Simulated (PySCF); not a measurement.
Gas-phase reaction: SiHF + 3 SiH₃F ⇌ 2 SiH₄ + 2 SiHF₂

Energies from PySCF, thermal terms from the rigid-rotor harmonic-oscillator model, ideal gas at 1 bar. † marks an energy on the PBE0/def2-TZVP geometry and frequencies; other levels use their own. MP2 freezes the core. 6-31G* has spherical d functions here. Open shells (unrestricted): SiHF₂ (multiplicity 2); the rest are closed-shell singlets. B3LYP is the form with VWN-RPA correlation. SiHF, SiHF₂: computed as isolated molecules; such fragments, hydroxides, amides, oligomers or adducts are transient or little studied in the gas. MP2 isn't extrapolated to the basis-set limit; its ΔH°(298 K) is 99.4 kJ in def2-SVP and 100.0 kJ in def2-TZVPP. The harmonic model lacks anharmonicity and excited electronic states, which grow with temperature; levels with a mode under 35 cm⁻¹ are left out.

ΔH° and ΔS° at 298 K: B3LYP/6-31G* 96 kJ, 0 J/K; B3LYP/def2-TZVP† 100 kJ, -1 J/K; MP2/def2-TZVPP† 100 kJ, -1 J/K; PBE0/def2-TZVP 78 kJ, -1 J/K.

With the heat capacities included, give log10 K (1 bar) at 600, 800, 1200, 1600, 1800 K from B3LYP/6-31G*, B3LYP/def2-TZVP†, MP2/def2-TZVPP†, PBE0/def2-TZVP.


```json
[
 {"T (K)": "600", "B3LYP/6-31G*": "-8.3", "B3LYP/def2-TZVP†": "-8.7", "MP2/def2-TZVPP†": "-8.7", "PBE0/def2-TZVP": "-6.8"},
 {"T (K)": "800", "B3LYP/6-31G*": "-6.2", "B3LYP/def2-TZVP†": "-6.5", "MP2/def2-TZVPP†": "-6.5", "PBE0/def2-TZVP": "-5.0"},
 {"T (K)": "1200", "B3LYP/6-31G*": "-4.0", "B3LYP/def2-TZVP†": "-4.3", "MP2/def2-TZVPP†": "-4.3", "PBE0/def2-TZVP": "-3.3"},
 {"T (K)": "1600", "B3LYP/6-31G*": "-3.0", "B3LYP/def2-TZVP†": "-3.1", "MP2/def2-TZVPP†": "-3.1", "PBE0/def2-TZVP": "-2.4"},
 {"T (K)": "1800", "B3LYP/6-31G*": "-2.6", "B3LYP/def2-TZVP†": "-2.8", "MP2/def2-TZVPP†": "-2.8", "PBE0/def2-TZVP": "-2.1"}
]
```
